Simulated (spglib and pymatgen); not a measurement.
Space group Fm-3m (No. 225); a = b = c = 9.0636 Å, α = β = γ = 90.00°

```csv
atom,site,symmetry,x,y,z
Rb,8c,-43m,0.2500,0.2500,0.2500
Na,4b,m-3m,0.5000,0.5000,0.5000
Sb,4a,m-3m,0.0000,0.0000,0.0000
F,24e,4m.m,0.0000,0.0000,0.2437
```

Treat the ions as point charges Rb +1, Na +1, Sb +3, F -1: what are the Madelung potentials and the lattice sum per formula unit?

Ewald energy -85.72 eV per Rb2NaSbF6 (-8271 kJ/mol). Potentials: Rb (8c) -8.56 V, Na (4b) -13.39 V, Sb (4a) -25.99 V, F (24e) 10.50 V (zero of potential: the cell average). This is the point-charge term alone, without repulsion, polarisation or covalency.

Structure: Materials Project mp-989541, relaxed with DFT. Analysis: spglib and pymatgen, 0.01 Å.
